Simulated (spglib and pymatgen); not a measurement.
```cif
data_Ag3Dy3Mg3
_chemical_formula_sum 'Dy3 Mg3 Ag3'
_space_group_name_H-M_alt 'P-62m'
_space_group_IT_number 189
_space_group_name_Hall 'P -6 -2'
_cell_length_a 7.54435
_cell_length_b 7.54435
_cell_length_c 4.22834
_cell_angle_alpha 90.000
_cell_angle_beta 90.000
_cell_angle_gamma 120.000
loop_
_atom_site_label
_atom_site_type_symbol
_atom_site_symmetry_multiplicity
_atom_site_Wyckoff_symbol
_atom_site_fract_x
_atom_site_fract_y
_atom_site_fract_z
_atom_site_occupancy
Dy1 Dy 3 g 0.41418 0.41418 0.50000 1
Mg1 Mg 3 f 0.00000 0.24374 0.00000 1
Ag1 Ag 2 c 0.33333 0.66667 0.00000 1
Ag2 Ag 1 b 0.00000 0.00000 0.50000 1
```

Do the factor-group analysis of the Γ-point phonons.

Point group -6m2, 9 atoms in the primitive cell, 27 modes. Γ = 2A1' + 2A2' + 7E' + A1'' + 4A2'' + 2E''. Acoustic: E' + A2''. IR active: 6E' + 3A2''. Raman active: 2A1' + 6E' + 2E''. Silent: 2A2' + A1''. (Labels as in phonopy's character tables, standard setting.)

Coordinates from mp-1078820 of the Materials Project (computed, not measured). By spglib and pymatgen, symprec 0.01 Å.
